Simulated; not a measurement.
## Ta2NOF MXene monolayer in a perpendicular field

Aim: how the Ta2NOF MXene monolayer screens a field along its normal, and what the field does to its bands. A positive field points along +c.

Program: an electronic-structure code. Level of theory: plane-wave DFT, PBE-D3(BJ), built-in PAW (set soft_1); PAW set soft_1. Results are calculated unless marked as measured.

### Step 1. Starting point

The cell holds 5 atoms: 1 F, 2 Ta, 1 N and 1 O. Its edges and angles: a = 3.155 Å, b = 3.155 Å, c = 40.551 Å, α = 90.0°, β = 90.0°, γ = 120.0°. Vacuum lies along c.

### Step 2. Relaxing the slab

The starting cell is a guess, so the in-plane lattice and the atoms are relaxed first, with the slab cut off from its images along the normal.

File input.yaml:

```yaml
crystal:
  lattice:
    - [3.15458, 0.0, 0.0]
    - [-1.57729, 2.7319464183, 0.0]
    - [0.0, 0.0, 40.5509642317]
  atoms:
    - { symbol: F, position: [0.3333333333, 0.6666666667, 0.4414198365] }
    - { symbol: Ta, position: [0.6666666667, 0.3333333333, 0.4671999046] }
    - { symbol: "N", position: [0.0, 0.0, 0.4978949386] }
    - { symbol: Ta, position: [0.3333333333, 0.6666666667, 0.5285899725] }
    - { symbol: O, position: [0.6666666667, 0.3333333333, 0.5585801635] }
  periodic: [true, true, false]
kpoints:
  mp_grid: { grid: [12, 12, 1] }
hamiltonian:
  xc: pbe
  dispersion: d3bj
  pseudopotentials: { kind: paw, paw: { folder: soft_1 } }
scf:
  occupations: { method: fermi_dirac, width: 0.05 }
  convergence: { dr2_threshold: 1.0e-09 }
relax:
  f_tol: 0.004
  max_steps: 90
  cell: {}
output:
  write_potential: true
  write_density: true
  volumetric_format: npy
```

Launch:

```sh
$ dft run input.yaml --threads 2 --pin off --max-ram 3072MiB --backend cpu --events-out ev --progress --plain --runs-dir out
```

Numbers of over 12 decimals in the logs are rounded to 6 here.

Log:

```text
Warning: relax.cell: scf.convergence.dr2_threshold = 1e-9 eV is looser than the 2.29788973243e-10 eV advised for a relaxation that steers and ends on the stress (1e-10 eV for each atom of the cell: 5, times the square of relax.cell.stress_2d_tol = 0.05 N/m over 14.8 Å (the atoms' height at the walk's start and 5 Å past either face), 3.390e-2 GPa, over a crystal's default 0.05). What an SCF threshold leaves in a stress goes as its square root, and in the free energy as the threshold itself, and one threshold admits the most on a small cell: [figures from the program's tests cut] Set scf.convergence.dr2_threshold to 2.29788973243e-10 eV or tighter. [rest of the remark cut]
Engine: dft, aarch64-unknown-linux-gnu
Pseudopotentials: kind: paw
Pseudopotential: F, paw, valence charge 7, recommended cutoff 420 eV (normal), soft_1/F.paw
Pseudopotential: Ta, paw, valence charge 13, recommended cutoff 420 eV (normal), soft_1/Ta.paw
Pseudopotential: N, paw, valence charge 5, recommended cutoff 420 eV (normal), soft_1/N.paw
Pseudopotential: O, paw, valence charge 6, recommended cutoff 420 eV (normal), soft_1/O.paw
Functional definition: PBE
  parameter kappa = 0.804
  parameter beta = 0.066725
  exchange = pbe_x(kappa = kappa, mu = beta*pi^2/3)
  correlation = pbe_c(beta = beta)
Crystal: 5 atoms, lattice volume = 349.474 Å³
Basis set: ecut = 420 eV, 6771 PW (Γ), exchange–correlation on 48×48×576 points (8 copies of the dense FFT grid, shifted against one another)
Bands: 27, of which v1, the nominal top of the filled ones, is band 22 counted from 1 (21 counted from 0)
Symmetry: 6 space group operations
Space group: P3m1 (ITA 156), of the structure as read, at distance tolerance 7.0e-5 Å
k-points: 19 of 144 (time reversal used)
Non-local potential: F, projectors of the file, l = 0: 2, l = 1: 2, l = 2: 1
Non-local potential: Ta, projectors of the file, l = 0: 3, l = 1: 2, l = 2: 2, l = 3: 1
Non-local potential: N, projectors of the file, l = 0: 2, l = 1: 2, l = 2: 1
Non-local potential: O, projectors of the file, l = 0: 2, l = 1: 2, l = 2: 1
PAW form: soft (Blöchl's): semilocal exchange-correlation on the pseudo side does not see the compensation charge
PAW one-centre angular grid: F, 110 points (default); XC on 64 Gauss nodes
PAW one-centre angular grid: Ta, 590 points (default); XC on 64 Gauss nodes
PAW one-centre angular grid: N, 110 points (default); XC on 64 Gauss nodes
PAW one-centre angular grid: O, 110 points (default); XC on 64 Gauss nodes
Initial density: superposition of atomic densities (neutral atoms: chi_scale 0, normalization atom)
Initial wavefunctions: pseudopotential atomic-orbital guess
Functional: x = pbe(κ = 0.804, μ = 0.219515), c = pbe(β = 0.066725)
SCF iter   1: F=—  HF=-21633.801276 eV  |F-HF|=—  |Δ(HF+E_count)|=         —  Δρ=6.11e-2  dr2=2.61e1  ethr=3.10e-3  ⟨swp⟩=14.0  Hψ=3775  notcnv=0
preconditioner: auto → LDOS  [insulator: Δε(μ)=0.137 eV  Ē_g=11.376 eV  σ=0.050 eV  W_gap=0.52  n_scr=24 (ndim 8)  ℏωp=10.1 eV  f_vac=0.803  D(μ)=1.57/eV (n_scr^D=10)  ε∞_Penn≈1.8  β→1.0]
SCF iter   2: F=—  HF=-21632.164709 eV  |F-HF|=—  |Δ(HF+E_count)|=    1.64e0  Δρ=6.75e-2  dr2=4.90e1  ethr=3.10e-3  ⟨swp⟩=8.9  Hψ=2140  notcnv=0  defer=22
SCF iter   3: F=—  HF=-21629.367568 eV  |F-HF|=—  |Δ(HF+E_count)|=    2.80e0  Δρ=1.19e-2  dr2=3.51e0  ethr=3.10e-3  ⟨swp⟩=8.0  Hψ=1992  notcnv=0  defer=12
SCF iter   4: F=—  HF=-21629.288135 eV  |F-HF|=—  |Δ(HF+E_count)|=   7.94e-2  Δρ=5.74e-3  dr2=8.12e-1  ethr=3.10e-3  ⟨swp⟩=3.5  Hψ=819  notcnv=0  defer=5
SCF iter   5: F=—  HF=-21629.215705 eV  |F-HF|=—  |Δ(HF+E_count)|=   7.24e-2  Δρ=2.51e-3  dr2=1.42e-1  ethr=1.85e-3  ⟨swp⟩=3.5  Hψ=811  notcnv=0  defer=1
SCF iter   6: F=—  HF=-21629.197049 eV  |F-HF|=—  |Δ(HF+E_count)|=   1.87e-2  Δρ=1.50e-3  dr2=3.30e-2  ethr=3.22e-4  ⟨swp⟩=4.9  Hψ=1252  notcnv=0  defer=4
SCF iter   7: F=—  HF=-21629.196011 eV  |F-HF|=—  |Δ(HF+E_count)|=   1.04e-3  Δρ=6.41e-4  dr2=1.27e-2  ethr=7.49e-5  ⟨swp⟩=2.5  Hψ=823  notcnv=0
SCF iter   8: F=—  HF=-21629.195576 eV  |F-HF|=—  |Δ(HF+E_count)|=   4.35e-4  Δρ=3.95e-4  dr2=2.66e-3  ethr=2.89e-5  ⟨swp⟩=1.6  Hψ=614  notcnv=0
SCF iter   9: F=—  HF=-21629.195341 eV  |F-HF|=—  |Δ(HF+E_count)|=   2.35e-4  Δρ=8.45e-5  dr2=5.86e-5  ethr=6.03e-6  ⟨swp⟩=3.2  Hψ=889  notcnv=0
SCF iter  10: F=—  HF=-21629.195333 eV  |F-HF|=—  |Δ(HF+E_count)|=   8.81e-6  Δρ=9.77e-5  dr2=1.49e-4  ethr=1.33e-7  ⟨swp⟩=4.8  Hψ=1337  notcnv=0
SCF iter  11: F=—  HF=-21629.195333 eV  |F-HF|=—  |Δ(HF+E_count)|=   1.23e-7  Δρ=2.10e-5  dr2=3.37e-6  ethr=1.33e-7  ⟨swp⟩=2.9  Hψ=834  notcnv=0
SCF iter  12: F=—  HF=-21629.195325 eV  |F-HF|=—  |Δ(HF+E_count)|=   7.84e-6  Δρ=8.44e-6  dr2=1.85e-7  ethr=7.67e-9  ⟨swp⟩=3.9  Hψ=1229  notcnv=0
SCF iter  13: F=—  HF=-21629.195325 eV  |F-HF|=—  |Δ(HF+E_count)|=   1.26e-8  Δρ=2.17e-6  dr2=2.79e-8  ethr=4.21e-10  ⟨swp⟩=3.7  Hψ=1228  notcnv=0
SCF iter  14: F=—  HF=-21629.195325 eV  |F-HF|=—  |Δ(HF+E_count)|=   3.21e-8  Δρ=5.96e-7  dr2=1.39e-9  ethr=6.35e-11  ⟨swp⟩=3.4  Hψ=1068  notcnv=0
SCF iter  15: F=-21629.195325 eV  HF=-21629.195325 eV  |F-HF|=2.94e-9  |Δ(HF+E_count)|=   1.29e-8  Δρ=1.98e-7  dr2=2.07e-10  ethr=2.27e-12  ⟨swp⟩=15.6  Hψ=4972  notcnv=0
SCF 1 converged in 15 iterations: F = -21629.195325 eV  dr2 = 2.07e-10
  greatest PAW one-centre occupation: 0.999 electrons in one spin orbital (limit 2), on the Ta atom at site 3 (counted from 0), in its partial waves of l = 0
relax step   1: F+E_penalty+E_count = -21629.19532487 eV  Δ(F+E_penalty+E_count) = +0.000e0 eV  max|allowed force component| = 6.681e0 eV/Å  Δτ_max = 0.0000 Å  P = -0.834 N/m  Ω = 349.474 Å³  fix = [c, alpha, beta]  reactions: c -0.000 N/m  (15 SCF iters, accepted)
Crystal: 5 atoms, lattice volume = 348.729 Å³
Basis set: ecut = 420 eV, 6747 PW (Γ), exchange–correlation on 48×48×576 points (8 copies of the dense FFT grid, shifted against one another)
Initial density: handed on by an earlier stage of this run
Initial wavefunctions: those handed on with the density
iter 1 solved again at ethr=1.05e-3 eV; its pass at ethr=3.10e-3 eV (dr2=4.61e-1 eV) is discarded
SCF iter   1: F=—  HF=-21630.545579 eV  |F-HF|=—  |Δ(HF+E_count)|=         —  Δρ=1.01e-2  dr2=4.61e-1  ethr=1.05e-3  ⟨swp⟩=2.1  Hψ=4412  notcnv=0
preconditioner: auto → LDOS  [metal: Δε(μ)=0.146 eV  Ē_g=9.998 eV  σ=0.050 eV  W_gap=0.48  n_scr=24 (ndim 8)  ℏωp=10.1 eV  f_vac=0.817  D(μ)=1.14/eV (n_scr^D=8)  β→1.0]
SCF iter   2: F=—  HF=-21630.510405 eV  |F-HF|=—  |Δ(HF+E_count)|=   3.52e-2  Δρ=5.13e-3  dr2=1.81e-1  ethr=1.05e-3  ⟨swp⟩=4.3  Hψ=1282  notcnv=0
[...]
SCF iter   5: F=—  HF=-21630.580302 eV  |F-HF|=—  |Δ(HF+E_count)|=   3.43e-4  Δρ=1.79e-4  dr2=1.22e-4  ethr=6.18e-6  ⟨swp⟩=3.0  Hψ=922  notcnv=0  defer=1
SCF iter   6: F=—  HF=-21630.580338 eV  |F-HF|=—  |Δ(HF+E_count)|=   3.62e-5  Δρ=6.64e-5  dr2=1.16e-5  ethr=2.77e-7  ⟨swp⟩=3.5  Hψ=1211  notcnv=0  defer=1
SCF iter   7: F=—  HF=-21630.580350 eV  |F-HF|=—  |Δ(HF+E_count)|=   1.19e-5  Δρ=1.83e-5  dr2=1.00e-6  ethr=2.64e-8  ⟨swp⟩=3.3  Hψ=1165  notcnv=0  defer=1
SCF iter   8: F=—  HF=-21630.580344 eV  |F-HF|=—  |Δ(HF+E_count)|=   6.44e-6  Δρ=4.53e-6  dr2=4.22e-8  ethr=2.28e-9  ⟨swp⟩=3.8  Hψ=1250  notcnv=0  defer=1
SCF iter   9: F=—  HF=-21630.580344 eV  |F-HF|=—  |Δ(HF+E_count)|=   3.76e-7  Δρ=1.33e-6  dr2=5.26e-9  ethr=9.59e-11  ⟨swp⟩=3.6  Hψ=1242  notcnv=0  defer=1
SCF iter  10: F=-21630.580344 eV  HF=-21630.580344 eV  |F-HF|=2.64e-8  |Δ(HF+E_count)|=   1.28e-7  Δρ=4.05e-7  dr2=8.64e-10  ethr=2.27e-12  ⟨swp⟩=15.2  Hψ=5039  notcnv=0
SCF 3 converged in 10 iterations: F = -21630.580344 eV  dr2 = 8.64e-10
relax step   3: F+E_penalty+E_count = -21630.58034404 eV  Δ(F+E_penalty+E_count) = -1.145e-1 eV  max|allowed force component| = 4.959e-1 eV/Å  Δτ_max = 0.0980 Å  P = +1.795 N/m  Ω = 344.495 Å³  energy of the carried Pulay correction = +1.811e-3 eV  fix = [c, alpha, beta]  reactions: c +0.000 N/m  (10 SCF iters, accepted)
[...]
relax step   4: F+E_penalty+E_count = -21630.58695397 eV  Δ(F+E_penalty+E_count) = -6.610e-3 eV  max|allowed force component| = 1.638e-1 eV/Å  Δτ_max = 0.0151 Å  P = -0.293 N/m  Ω = 347.008 Å³  energy of the carried Pulay correction = +8.936e-4 eV  fix = [c, alpha, beta]  reactions: c -0.000 N/m  (9 SCF iters, accepted)
[...]
relax step   5: F+E_penalty+E_count = -21630.58771634 eV  Δ(F+E_penalty+E_count) = -7.624e-4 eV  max|allowed force component| = 6.618e-2 eV/Å  Δτ_max = 0.0069 Å  P = -0.073 N/m  Ω = 347.144 Å³  energy of the carried Pulay correction = +8.442e-4 eV  fix = [c, alpha, beta]  reactions: c -0.000 N/m  (8 SCF iters, accepted)
[...]
relax step   6: F+E_penalty+E_count = -21630.58787353 eV  Δ(F+E_penalty+E_count) = -1.572e-4 eV  max|allowed force component| = 3.247e-2 eV/Å  Δτ_max = 0.0020 Å  P = -0.001 N/m  Ω = 347.070 Å³  energy of the carried Pulay correction = +8.710e-4 eV  fix = [c, alpha, beta]  reactions: c -0.000 N/m  (7 SCF iters, accepted)
[...]
relax step   7: F+E_penalty+E_count = -21630.58791812 eV  Δ(F+E_penalty+E_count) = -4.459e-5 eV  max|allowed force component| = 1.525e-3 eV/Å  Δτ_max = 0.0022 Å  P = +0.008 N/m  Ω = 347.081 Å³  energy of the carried Pulay correction = +8.672e-4 eV  fix = [c, alpha, beta]  reactions: c +0.000 N/m  (7 SCF iters, accepted)
Initial wavefunctions: pseudopotential atomic-orbital guess (no wavefunctions were taken with the density)
iter 1 solved again at ethr=1.04e-7 eV; its pass at ethr=3.10e-3 eV (dr2=4.55e-5 eV) is discarded
SCF iter   1: F=—  HF=-21630.587026 eV  |F-HF|=—  |Δ(HF+E_count)|=         —  Δρ=2.10e-5  dr2=2.20e-7  ethr=1.04e-7  ⟨swp⟩=8.2  Hψ=7023  notcnv=0
SCF iter   2: F=—  HF=-21630.587004 eV  |F-HF|=—  |Δ(HF+E_count)|=   2.18e-5  Δρ=1.04e-5  dr2=2.38e-7  ethr=5.00e-10  ⟨swp⟩=4.5  Hψ=1625  notcnv=0
SCF iter   3: F=—  HF=-21630.587004 eV  |F-HF|=—  |Δ(HF+E_count)|=   1.82e-9  Δρ=4.38e-6  dr2=9.28e-8  ethr=5.00e-10  ⟨swp⟩=3.1  Hψ=936  notcnv=0
SCF iter   4: F=—  HF=-21630.587004 eV  |F-HF|=—  |Δ(HF+E_count)|=   9.36e-9  Δρ=1.17e-6  dr2=3.86e-9  ethr=2.11e-10  ⟨swp⟩=2.8  Hψ=914  notcnv=0
SCF iter   5: F=-21630.587004 eV  HF=-21630.587004 eV  |F-HF|=1.64e-8  |Δ(HF+E_count)|=   2.58e-8  Δρ=2.68e-7  dr2=1.35e-10  ethr=2.27e-12  ⟨swp⟩=16.5  Hψ=5800  notcnv=0
SCF 8 converged in 5 iterations: F = -21630.587004 eV  dr2 = 1.35e-10
relax step   8: F+E_penalty+E_count = -21630.58700427 eV  Δ(F+E_penalty+E_count) = +9.139e-4 eV  max|allowed force component| = 1.511e-3 eV/Å  Δτ_max = 0.0000 Å  P = -0.011 N/m  Ω = 347.081 Å³  fix = [c, alpha, beta]  reactions: c -0.000 N/m  stress off target by 1.12e-2 N/m on what of the cell is left free  SCF on the basis re-selected at this cell (its energy is not comparable with the rows above)  (5 SCF iters)
basis re-selected at this cell: Δ(F+E_penalty+E_count) = +9.139e-4 eV, ΔP = -0.019 N/m vs the last step (what re-selecting the basis moved, of the pressure what is left beyond the Pulay correction that the steps carried, after the strain that the cell walked since its last selection, with what the two solves' SCF thresholds leave and, on support functions, any second-order correction that the steps lacked; it is no m [...]
WARN: The output density's exchange-correlation potential varies sharply where the density is thin. Do not read a vacuum level from v_tot or v_xc, or from such a field of the output density. On a cell that repeats whose density bears no net charge and no dipole along the vacuum's axis use v_es (v_loc + v_h of the components); under efield.dipole_correction with no amplitude use v_es + v_field, which holds any externa [...]
SCF converged after 5 iterations
Free energy (F): -21630.587004 eV
Harris-Foulkes:  -21630.587004 eV  (|F-HF|=1.64e-8)
Internal energy: -21630.576714 eV  (E = F + TS)
E sigma→0 (E₀):  -21630.581859 eV
Entropy (-TS):   -0.010290 eV (-2.058 meV/atom)
Fermi energy:    -4.498154 eV
--- Per-component energies (eV) ---
  E_band       = -1166.115209
  E_kinetic    = 1286.338105
  E_local      = -171268.894022  (includes V_loc(G=0)·N_el)
  E_nonlocal   = 152.702583
  E_hartree    = 84870.038006
  E_xc         = -851.656011
  E_vxc        = -734.359345  (∫ρ·V_xc dr)
  E_paw        = -17104.916029  (= ΣΔE_a)
  E_vpaw       = -341.982518  (= ΣTr[D̂ρ^β])
  E_aug_tail   = 0.002500  (compensation charges beyond the density's cutoff)
  E_ewald      = 81286.935145
  E_disp       = -1.126992  (pairwise vdW)
  E_smearing   = -0.010290  (= −TS)
  E_closure    = -0.000000  (closes the sum)
  Σ components = -21630.587004   (vs F -21630.587004, Δ=0.00e0)
--- Forces (eV/Å), atoms counted from 1 ---
  atom   1  F     -0.00000000     0.00000000    -0.00151011
  atom   2  Ta     0.00000000    -0.00000000     0.00142685
  atom   3  N      0.00000000     0.00000000     0.00018601
  atom   4  Ta     0.00000000    -0.00000000    -0.00108512
  atom   5  O      0.00000000    -0.00000000     0.00098650
  max |Σ_I F_I| component: 4.14e-6 eV/Å
--- 2D stress c σ (N/m, compression-positive) ---
       -0.011216       0.000000      -0.000000
        0.000000      -0.011216      -0.000000
       -0.000000      -0.000000      -0.000000
  P = ½ c Tr σ = -0.0112 N/m
--- Band table (eV; the first three rows and the last of 19) ---
  k-point 0: bands = [... 18 lower, -9.5063, -9.4712, -6.0328, -6.0328, -5.0403, -3.5343, -3.3720, -2.9478, ... 1 higher]
  k-point 1: bands = [... 18 lower, -9.5765, -9.2522, -6.2139, -5.8847, -4.9831, -3.4762, -3.3122, -2.7956, ... 1 higher]
  k-point 2: bands = [... 18 lower, -9.7142, -9.1419, -6.5934, -5.4541, -4.9977, -3.4046, -2.9128, -2.4914, ... 1 higher]
  k-point 18: bands = [... 18 lower, -9.7396, -9.5458, -5.5310, -5.2176, -4.7838, -2.6202, -2.3893, -1.5743, ... 1 higher]
  the weakly bound empty levels are not read free of the cell's end (no_gap_told)
--- Relaxed structure (7 steps of the walk, 7 accepted, 1 SCFs on fresh bases) ---
  F+E_penalty+E_count = -21630.58700427 eV   max|allowed force component| = 1.511e-3 eV/Å   (the final SCF, on the basis selected at the relaxed cell)
  cell:  # Å, volume = 347.0810 Å³
    - [3.143761, 0, 0]
    - [-1.571881, 2.722577, 0]
    - [0, 0, 40.5509642317]
  atoms:
    - { symbol: F, position: [0.333333, 0.666667, 0.437838] }
    - { symbol: Ta, position: [0.666667, 0.333333, 0.473086] }
    - { symbol: N, position: [1.0503199343048997e-18, 0, 0.498999] }
    - { symbol: Ta, position: [0.333333, 0.666667, 0.528862] }
    - { symbol: O, position: [0.666667, 0.333333, 0.554900] }
```

Wall time 90 s (2 threads of Arm Neoverse V1, shared host); peak memory 0.6 GiB; 3 min of CPU time.

Step by step:

```
step  energy less that of the first step (eV)  largest force component (eV/Å)  volume (Å³)
   1                                   0.0000                          6.6809       349.47
   2                                  -1.2705                          1.7671       348.73
   3                                  -1.3850                          0.4959       344.50
   4                                  -1.3916                          0.1638       347.01
   5                                  -1.3924                          0.0662       347.14
   6                                  -1.3925                          0.0325       347.07
   7                                  -1.3926                          0.0015       347.08
  8*                                  -1.3917                          0.0015       347.08
```

Relaxation steps marked * repeat the geometry before them on a plane-wave basis chosen anew for their cell, so energy and pressure can jump there.

The run keeps the 6 symmetry operations that it works with, so distortions that break them were not tested.

```
cell as run  before  after  change
      a (Å)   3.155  3.144  -0.3 %
      b (Å)   3.155  3.144  -0.3 %
```

The atoms that moved most (Å, along periodic axes as changes of fractional coordinates times the final cell, across vacuum about the mean position):

```
atom     dx     dy      dz  length
 Ta2  0.000  0.000   0.239   0.239
  O5  0.000  0.000  -0.149   0.149
  F1  0.000  0.000  -0.145   0.145
  N3  0.000  0.000   0.045   0.045
 Ta4  0.000  0.000   0.011   0.011
```

The relaxed structure:

```xyz
5
Lattice="3.1438 0.0000 0.0000 -1.5719 2.7226 0.0000 0.0000 0.0000 40.5510" Properties=species:S:1:pos:R:3
F     0.0000    1.8151   17.7547
Ta    1.5719    0.9075   19.1841
N     0.0000    0.0000   20.2349
Ta    0.0000    1.8151   21.4459
O     1.5719    0.9075   22.5017
```

This step gave:

```yaml
energy_at_zero_smearing: -21630.5819 eV
```

The lattice constant a goes from 3.155 to 3.144 Å.

(Part 1 of 2 ends here.)

[Logs are printed without paths, hosts, clocks, repeated set-up lines and the standing remarks that a program may print on its own settings, such as how far it seeks lower states.]

[Hosts, paths, dates, database ids (printed as entryN), source tags and the programs' standing remarks are cut or masked in the printed files.]

[Maps of the electrostatic potential energy from the program leave out the sawtooth potential of an applied field or a dipole correction, so their vacuum need not be flat; planar profiles and work functions include it.]
